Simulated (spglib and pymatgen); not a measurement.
Space group Immm (No. 71); a = 5.021 Å, b = 8.602 Å, c = 8.647 Å, α = β = γ = 90.00°

```json
[
 {"atom": "Sm", "site": "2a", "symmetry": "mmm", "x": "0.0000", "y": "0.0000", "z": "0.0000"},
 {"atom": "Ga", "site": "4g", "symmetry": "m2m", "x": "0.0000", "y": "0.3356", "z": "0.0000"},
 {"atom": "Ga", "site": "4i", "symmetry": "mm2", "x": "0.0000", "y": "0.0000", "z": "0.3471"},
 {"atom": "Ga", "site": "4j", "symmetry": "mm2", "x": "0.5000", "y": "0.0000", "z": "0.1909"},
 {"atom": "Fe", "site": "8k", "symmetry": "-1", "x": "0.2500", "y": "0.2500", "z": "0.2500"},
 {"atom": "Fe", "site": "4h", "symmetry": "m2m", "x": "0.5000", "y": "0.2434", "z": "0.0000"}
]
```

**Question.** List the spots of the zero-order Laue zone for the beam along [1 -1 0].

**Answer.** one of each Friedel pair, out to 0.73 1/Å (kinematic intensities, thin crystal, no double diffraction; above 0.5 % of the strongest):

```csv
hkl,g (1/Å),d (Å),I (%)
110,0.231,4.336,2.4
112,0.327,3.062,5.8
1 1 -2,0.327,3.062,5.8
220,0.461,2.168,68
004,0.463,2.162,100
222,0.516,1.938,59
2 2 -2,0.516,1.938,59
114,0.517,1.935,1.0
1 1 -4,0.517,1.935,1.0
224,0.653,1.531,1.7
2 2 -4,0.653,1.531,1.7
330,0.692,1.445,11
006,0.694,1.441,16
332,0.729,1.371,14
3 3 -2,0.729,1.371,14
```

Coordinates from mp-1219387 of the Materials Project (computed, not measured). Analysis: spglib and pymatgen, 0.01 Å.
